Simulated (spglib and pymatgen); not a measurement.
## PmI$_{3}$: one structure

Space group P6₃/mmc (No. 194); a = 11.069 Å, b = 11.069 Å, c = 4.096 Å, α = 90.00°, β = 90.00°, γ = 120.00°

```
atom  site  symmetry       x       y       z
----  ----  --------  ------  ------  ------
Pm      2d      -6m2  0.6667  0.3333  0.2500
I       6h       mm2  0.2106  0.4212  0.2500
```

**Question.** Compute the powder pattern for Cu Kα1 radiation (λ = 1.54056 Å).

**Answer.** Simulated powder pattern, Cu Kα1, λ = 1.54056 Å (kinematic, ideal powder, no thermal factors, no anomalous dispersion; the 30 strongest lines at most, above 1 %, up to 2θ = 90°):

```
2θ (°)  I/Imax (%)                    hkl
------  ----------  ---------------------
9.22            81             (1 0 -1 0)
16.00           17             (1 1 -2 0)
18.50           60             (2 0 -2 0)
24.55           26             (2 1 -3 0)
28.65          100             (2 0 -2 1)
32.32           19             (2 2 -4 0)
32.98           26             (2 1 -3 1)
33.68           19             (3 1 -4 0)
35.61           44             (3 0 -3 1)
40.41           28             (3 1 -4 1)
41.01           14             (3 2 -5 0)
43.21          6.0             (4 1 -5 0)
43.73           13             (4 0 -4 1)
44.19           11                 (0002)
46.85          6.8             (3 2 -5 1)
47.38          6.8             (5 0 -5 0)
48.29          9.6             (2 0 -2 2)
49.36           20             (3 3 -6 0)
51.20          6.6             (2 1 -3 2)
55.80          7.7             (2 2 -4 2)
56.69          8.4             (3 1 -4 2)
58.07           23             (5 1 -6 1)
61.86          8.4             (3 2 -5 2)
62.33          6.4             (6 0 -6 1)
66.78          4.9             (5 0 -5 2)
68.38           15             (3 3 -6 2)
68.46          5.3  (5 3 -8 0)+(7 0 -7 0)
71.84          7.1             (2 0 -2 3)
72.75           20  (5 3 -8 1)+(7 0 -7 1)
85.17          6.0  (5 3 -8 2)+(7 0 -7 2)
```

Coordinates from mp-863695 of the Materials Project (computed, not measured). By spglib and pymatgen, symprec 0.01 Å.
